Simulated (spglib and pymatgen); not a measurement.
**Ta$_{6}$Si$_{7}$Ni$_{16}$: a form to analyse**

An unreduced description of a crystal follows.

```
CELL_PARAMETERS angstrom
      5.57311     5.57311    11.14623
      5.57311     0.00000     5.57311
      5.57311     0.00000    -5.57311
ATOMIC_POSITIONS crystal
  Ni 0.66056 0.45114 0.81192
  Ni 0.76220 0.36752 0.36274
  Ni 0.33104 0.78066 0.81192
  Ni 0.66056 0.78638 0.14716
  Ni 0.22940 0.19952 0.59634
  Ni 0.66056 0.78638 0.47668
  Ni 0.22940 0.43312 0.82994
  Ni 0.76220 0.13392 0.59634
  Ni 0.76220 0.13392 0.12914
  Ni 0.22940 0.66672 0.59634
  Ni 0.66056 0.12162 0.81192
  Ni 0.33104 0.11590 0.14716
  Ni 0.33104 0.78066 0.48240
  Ni 0.76220 0.90032 0.36274
  Ni 0.22940 0.43312 0.36274
  Ni 0.33104 0.44542 0.14716
  Si 0.99580 0.78352 0.97954
  Si 0.99580 0.78352 0.47954
  Si 0.49580 0.28352 0.97954
  Si 0.49580 0.28352 0.47954
  Si 0.49580 0.78352 0.47954
  Si 0.99580 0.28352 0.47954
  Si 0.49580 0.78352 0.97954
  Ta 0.99580 0.07985 0.18321
  Ta 0.40314 0.67251 0.18321
  Ta 0.99580 0.07985 0.77587
  Ta 0.99580 0.48719 0.77587
  Ta 0.99580 0.48719 0.18321
  Ta 0.58846 0.89453 0.77587
```

**Question.** Reduce this cell to its standard setting and name the space group.

**Answer.** Cubic, point group m-3m, Pearson symbol cF116; the primitive cell holds 29 atoms. Sites, in one of the equivalent choices of origin:

Space group Fm-3m (No. 225); a = 11.1462 Å, b = 11.1462 Å, c = 11.1462 Å, α = 90.00°, β = 90.00°, γ = 90.00°

```csv
atom,site,symmetry,x,y,z
Ta,24e,4m.m,0.0000,0.0000,0.2963
Si,4a,m-3m,0.0000,0.0000,0.0000
Si,24d,m.mm,0.0000,0.2500,0.2500
Ni,32f,.3m,0.3324,0.3324,0.3324
Ni,32f,.3m,0.1168,0.1168,0.1168
```

Structure: Materials Project mp-4502, relaxed with DFT. Analysis: spglib and pymatgen, 0.01 Å.
